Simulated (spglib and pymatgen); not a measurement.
Space group Cmcm (No. 63); a = 4.2558 Å, b = 16.1498 Å, c = 11.0988 Å, α = β = γ = 90.00°

| atom | site | symmetry | x | y | z |
|---|---|---|---|---|---|
| Cs | 4c | m2m | 0.0000 | 0.2572 | 0.2500 |
| Y | 4a | 2/m.. | 0.0000 | 0.0000 | 0.0000 |
| Mn | 4c | m2m | 0.0000 | 0.5372 | 0.2500 |
| Se | 8f | m.. | 0.0000 | 0.6160 | 0.0576 |
| Se | 4c | m2m | 0.0000 | 0.0545 | 0.7500 |

Q: What layers does a cut along (001) meet, and what is the surface unit cell?

A: Surface mesh 4.256 Å × 8.351 Å, angle 104.8°, area 34.37 Å². The stacking repeats (up to a lateral shift) every 11.099 Å. Layers (atoms within 0.1 Å grouped), per mesh:

```tsv
layer	height (Å)	atoms	formal charge	gap to next (Å)
1	0.00	Cs Mn Se	+1	2.14
2	2.14	Se	-2	0.64
3	2.77	Y	+3	0.64
4	3.41	Se	-2	2.14
5	5.55	Cs Mn Se	+1	2.14
6	7.68	Se	-2	0.64
7	8.32	Y	+3	0.64
8	8.96	Se	-2	2.14
```

With formal charges Cs +1, Y +3, Mn +2, Se -2: every repeat unit of whole layers carries a dipole, Tasker type III (polar); the ideal cut needs charge compensation.

The structure is the DFT-relaxed one (GGA, GGA+U or r2SCAN) of Materials Project entry mp-1213646. By spglib and pymatgen, symprec 0.01 Å.
